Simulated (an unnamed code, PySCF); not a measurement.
Al(AsH2)(H)(OMe) (CH6AlAsO), SMILES C[O][AlH][AsH2]. Atoms are numbered in the order given.

```xyz
10

Al    -1.0029    -0.2541     0.0959
As     0.6951     1.3907     0.5123
H      1.6823     0.3155     0.9338
H      0.1845     1.6129     1.9280
H     -2.5203    -0.1054     0.5339
O     -0.5293    -1.6227    -0.7928
C     -1.1275    -2.7762    -1.3089
H     -1.0034    -2.8170    -2.4056
H     -0.6526    -3.6794    -0.8863
H     -2.2111    -2.8280    -1.0882
```
Charge 0, spin multiplicity 1.

Geometry: ωB97X-D3(BJ)/def2-SVP. The structure was generated by enumeration; whether it is a known compound was not checked. One conformer was computed; it need not be the lowest.

Two levels are set side by side: PBE-D3(BJ)/def2-SVP (unnamed code) and ωB97X-D3(BJ)/def2-SVP (PySCF). Each level has its own optimised geometry; the coordinates shown are those of the second. Frequencies come from the Hessian of PySCF at each geometry. Differences are taken from unrounded values.

| quantity | ωB97X-D3(BJ) |
|---|---|
| mean bond length (Å) | 1.493 |
| bond Al1–As2 (Å) | 2.400 |
| bond Al1–O6 (Å) | 1.699 |
| bond O6–C7 (Å) | 1.398 |
| bond Al1–H5 (Å) | 1.586 |
| bond As2–H3 (Å) | 1.519 |
| bond As2–H4 (Å) | 1.521 |
| bond C7–H8 (Å) | 1.104 |
| bond C7–H9 (Å) | 1.104 |
| bond C7–H10 (Å) | 1.107 |
| highest harmonic wavenumber (cm⁻¹) | 3119 |
| mean harmonic wavenumber (cm⁻¹) | 1196 |
| zero-point energy (kcal/mol) | 41.04 |

Question: What does PBE-D3(BJ) give, and how far is it from ωB97X-D3(BJ)? (Estimate from the structure and the level; the computed values follow.)

Answer: 
| quantity | PBE-D3(BJ) | PBE-D3(BJ) minus ωB97X-D3(BJ) |
|---|---|---|
| mean bond length (Å) | 1.510 | 0.017 |
| bond Al1–As2 (Å) | 2.440 | 0.039 |
| bond Al1–O6 (Å) | 1.718 | 0.018 |
| bond O6–C7 (Å) | 1.403 | 0.005 |
| bond Al1–H5 (Å) | 1.603 | 0.017 |
| bond As2–H3 (Å) | 1.541 | 0.021 |
| bond As2–H4 (Å) | 1.543 | 0.021 |
| bond C7–H8 (Å) | 1.113 | 0.009 |
| bond C7–H9 (Å) | 1.114 | 0.009 |
| bond C7–H10 (Å) | 1.116 | 0.009 |
| highest harmonic wavenumber (cm⁻¹) | 2997 | -121 |
| mean harmonic wavenumber (cm⁻¹) | 1139 | -57 |
| zero-point energy (kcal/mol) | 39.07 | -1.96 |

Exact exchange shortens and stiffens bonds; PBE has none. Differences between two approximate levels are no errors against the true value.
